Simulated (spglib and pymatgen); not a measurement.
HfNi5 in F-43m

Space group F-43m (No. 216); a = b = c = 6.5961 Å, α = β = γ = 90.00°

| atom | site | symmetry | x | y | z |
|---|---|---|---|---|---|
| Hf | 4b | -43m | 0.5000 | 0.5000 | 0.5000 |
| Ni | 16e | .3m | 0.8760 | 0.8760 | 0.8760 |
| Ni | 4c | -43m | 0.2500 | 0.2500 | 0.2500 |

All Ni atoms are moved by 0.15 Å along [111], the rest is kept.

Problem. Which space group has the crystal after this change?

Solution. Trigonal, point group 3m (order 6, from 24), Pearson symbol hR6. Sites in one of the equivalent settings:

Space group R3m, hexagonal axes (No. 160); a = b = 4.6641 Å, c = 11.4247 Å, α = β = 90.00°, γ = 120.00°

| atom | site | symmetry | x | y | z |
|---|---|---|---|---|---|
| Hf | 3a | 3m | 0.0000 | 0.0000 | 0.5000 |
| Ni | 9b | .m | 0.3360 | 0.1680 | 0.2789 |
| Ni | 3a | 3m | 0.0000 | 0.0000 | 0.1109 |
| Ni | 3a | 3m | 0.0000 | 0.0000 | 0.7369 |

Structure: Materials Project mp-569516, relaxed with DFT. Worked out with spglib and pymatgen to 0.01 Å.
